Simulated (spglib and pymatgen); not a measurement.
## Li$_{4}$Ge$_{9}$O$_{20}$ structure problem

An unreduced description of a crystal follows.

```cif
data_Ge9Li4O20
_chemical_formula_sum 'Ge9 Li4 O20'
_space_group_name_H-M_alt 'P 1'
_space_group_IT_number 1
_cell_length_a 7.51518
_cell_length_b 14.42716
_cell_length_c 10.47469
_cell_angle_alpha 29.201
_cell_angle_beta 44.567
_cell_angle_gamma 59.096
loop_
_space_group_symop_operation_xyz
  'x, y, z'
loop_
_atom_site_label
_atom_site_type_symbol
_atom_site_fract_x
_atom_site_fract_y
_atom_site_fract_z
_atom_site_occupancy
Ge1 Ge 0.25483 0.71797 0.10233 1
Ge2 Ge 0.53903 0.54457 0.95253 1
Ge3 Ge 0.92813 0.29297 0.64673 1
Ge4 Ge 0.31903 0.14027 0.14873 1
Ge5 Ge 0.01143 0.73557 0.95253 1
Ge6 Ge 0.63883 0.98117 0.79613 1
Ge7 Ge 0.03523 0.94367 0.14873 1
Ge8 Ge 0.14583 0.41237 0.10233 1
Ge9 Ge 0.06803 0.45537 0.79613 1
Li1 Li 0.64033 0.73457 0.37113 1
Li2 Li 0.47603 0.34087 0.55093 1
Li3 Li 0.49153 0.12697 0.37113 1
Li4 Li 0.86223 0.72707 0.77853 1
O1 O 0.73143 0.81077 0.05353 1
O2 O 0.17943 0.56937 0.74933 1
O3 O 0.38623 0.27307 0.09793 1
O4 O 0.18013 0.30487 0.38853 1
O5 O 0.83463 0.76397 0.56953 1
O6 O 0.01883 0.86167 0.09793 1
O7 O 0.30043 0.84447 0.76653 1
O8 O 0.43853 0.53577 0.17753 1
O9 O 0.35823 0.03207 0.94413 1
O10 O 0.57423 0.91397 0.74933 1
O11 O 0.95133 0.16777 0.92833 1
O12 O 0.88693 0.51937 0.17753 1
O13 O 0.62333 0.13657 0.92833 1
O14 O 0.20063 0.25647 0.94413 1
O15 O 0.71803 0.36837 0.05353 1
O16 O 0.93433 0.53927 0.38853 1
O17 O 0.23213 0.61507 0.39933 1
O18 O 0.43603 0.62167 0.76653 1
O19 O 0.87153 0.21827 0.39933 1
O20 O 0.09883 0.89917 0.56953 1
```

### Question
Reduce this cell to its standard setting and name the space group.

### Answer
Monoclinic, point group 2, Pearson symbol mS66; the primitive cell holds 33 atoms. Sites, in one of the equivalent choices of origin:

Space group C2 (No. 5); a = 12.379 Å, b = 7.930 Å, c = 7.515 Å, α = γ = 90.00°, β = 90.49°

```
atom  site  symmetry       x       y       z
----  ----  --------  ------  ------  ------
Li      4c         1  0.1962  0.1299  0.6218
Li      2a         2  0.0000  0.3336  0.0000
Li      2a         2  0.0000  0.7198  0.0000
Ge      4c         1  0.1528  0.4955  0.7073
Ge      4c         1  0.2629  0.3424  0.0483
Ge      4c         1  0.0983  0.0187  0.2402
Ge      4c         1  0.0955  0.4206  0.3317
Ge      2b         2  0.5000  0.2677  0.5000
O       4c         1  0.1114  0.3276  0.5436
O       4c         1  0.3277  0.8190  0.1303
O       4c         1  0.3016  0.1440  0.1213
O       4c         1  0.4844  0.4085  0.3204
O       4c         1  0.4918  0.0331  0.2160
O       4c         1  0.0676  0.2291  0.1997
O       4c         1  0.1122  0.9164  0.0334
O       4c         1  0.3828  0.1386  0.5057
O       4c         1  0.2943  0.4933  0.6106
O       4c         1  0.2212  0.4711  0.2279
```

Coordinates from mp-28016 of the Materials Project (computed, not measured). Worked out with spglib and pymatgen to 0.01 Å.
